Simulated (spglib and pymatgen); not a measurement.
```cif
data_Co2Ga6Sm16
_chemical_formula_sum 'Sm16 Ga6 Co2'
_space_group_name_H-M_alt 'P63mc'
_space_group_IT_number 186
_space_group_name_Hall 'P 6c -2c'
_cell_length_a 10.34787
_cell_length_b 10.34787
_cell_length_c 6.97344
_cell_angle_alpha 90.000
_cell_angle_beta 90.000
_cell_angle_gamma 120.000
loop_
_atom_site_label
_atom_site_type_symbol
_atom_site_symmetry_multiplicity
_atom_site_Wyckoff_symbol
_atom_site_fract_x
_atom_site_fract_y
_atom_site_fract_z
_atom_site_occupancy
Sm1 Sm 6 c 0.34321 0.17161 0.49722 1
Sm2 Sm 2 b 0.66667 0.33333 0.16818 1
Sm3 Sm 6 c 0.07118 0.53559 0.28795 1
Sm4 Sm 2 a 0.00000 0.00000 0.28212 1
Ga1 Ga 6 c 0.32785 0.16393 0.03244 1
Co1 Co 2 b 0.33333 0.66667 0.05995 1
```

Q: Which lines does a powder of this crystal give with Cu Kα1 radiation (λ = 1.54056 Å)?

A: Simulated powder pattern, Cu Kα1, λ = 1.54056 Å (kinematic, ideal powder, no thermal factors, no anomalous dispersion; the 30 strongest lines at most, above 1 %, up to 2θ = 90°):

```tsv
2θ (°)	d (Å)	I/Imax (%)	hkl
23.58	3.770	15	(2 0 -2 1)
29.29	3.047	40	(2 1 -3 1)
30.90	2.891	18	(1 1 -2 2)
32.51	2.752	100	(2 0 -2 2)
32.58	2.746	17	(3 0 -3 1)
34.65	2.587	92	(2 2 -4 0)
36.11	2.485	4.7	(3 1 -4 0)
39.70	2.268	6.2	(3 0 -3 2)
40.04	2.250	9.2	(1 0 -1 3)
43.52	2.078	5.4	(2 2 -4 2)
45.98	1.972	4.9	(3 2 -5 1)
48.24	1.885	19	(4 0 -4 2)
48.29	1.883	4.2	(4 1 -5 1)
52.44	1.743	6.5	(0004)
52.69	1.736	8.7	(5 0 -5 1)
53.69	1.706	9.6	(4 1 -5 2)
53.96	1.698	5.7	(3 1 -4 3)
59.77	1.546	9.4	(3 3 -6 2)
60.02	1.540	14	(3 2 -5 3)
60.75	1.523	11	(4 2 -6 2)
62.09	1.494	9.6	(6 0 -6 0)
64.39	1.446	13	(2 2 -4 4)
65.33	1.427	4.4	(3 1 -4 4)
66.46	1.406	4.3	(5 2 -7 1)
68.26	1.373	5.0	(6 0 -6 2)
73.10	1.293	5.1	(4 4 -8 0)
79.73	1.202	5.3	(5 3 -8 2)+(7 0 -7 2)
81.29	1.183	5.1	(5 1 -6 4)
86.42	1.125	4.8	(2 0 -2 6)
86.55	1.124	6.0	(7 1 -8 2)
```

Structure: Materials Project mp-1191458, relaxed with DFT. (spglib and pymatgen; tolerance 0.01 Å.)
